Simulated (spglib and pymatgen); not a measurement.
Space group Fm-3m (No. 225); a = 10.7543 Å, b = 10.7543 Å, c = 10.7543 Å, α = 90.00°, β = 90.00°, γ = 90.00°

```json
[
 {"atom": "Rb", "site": "8c", "symmetry": "-43m", "x": "0.2500", "y": "0.2500", "z": "0.2500"},
 {"atom": "Na", "site": "4b", "symmetry": "m-3m", "x": "0.5000", "y": "0.5000", "z": "0.5000"},
 {"atom": "Er", "site": "4a", "symmetry": "m-3m", "x": "0.0000", "y": "0.0000", "z": "0.0000"},
 {"atom": "Cl", "site": "24e", "symmetry": "4m.m", "x": "0.0000", "y": "0.0000", "z": "0.2427"}
]
```

Question: Generate every atomic position in the conventional cell.

Answer: 40 atoms, in fractional coordinates:

```tsv
atom	x	y	z
Rb	0.2500	0.2500	0.2500
Rb	0.2500	0.2500	0.7500
Rb	0.2500	0.7500	0.2500
Rb	0.2500	0.7500	0.7500
Rb	0.7500	0.2500	0.2500
Rb	0.7500	0.2500	0.7500
Rb	0.7500	0.7500	0.2500
Rb	0.7500	0.7500	0.7500
Na	0.0000	0.0000	0.5000
Na	0.0000	0.5000	0.0000
Na	0.5000	0.0000	0.0000
Na	0.5000	0.5000	0.5000
Er	0.0000	0.0000	0.0000
Er	0.0000	0.5000	0.5000
Er	0.5000	0.0000	0.5000
Er	0.5000	0.5000	0.0000
Cl	0.0000	0.0000	0.2427
Cl	0.0000	0.0000	0.7573
Cl	0.0000	0.2427	0.0000
Cl	0.0000	0.2573	0.5000
Cl	0.0000	0.5000	0.2573
Cl	0.0000	0.5000	0.7427
Cl	0.0000	0.7427	0.5000
Cl	0.0000	0.7573	0.0000
Cl	0.2427	0.0000	0.0000
Cl	0.2427	0.5000	0.5000
Cl	0.2573	0.0000	0.5000
Cl	0.2573	0.5000	0.0000
Cl	0.5000	0.0000	0.2573
Cl	0.5000	0.0000	0.7427
Cl	0.5000	0.2427	0.5000
Cl	0.5000	0.2573	0.0000
Cl	0.5000	0.5000	0.2427
Cl	0.5000	0.5000	0.7573
Cl	0.5000	0.7427	0.0000
Cl	0.5000	0.7573	0.5000
Cl	0.7427	0.0000	0.5000
Cl	0.7427	0.5000	0.0000
Cl	0.7573	0.0000	0.0000
Cl	0.7573	0.5000	0.5000
```

Structure: Materials Project mp-1114024, relaxed with DFT. Worked out with spglib and pymatgen to 0.01 Å.
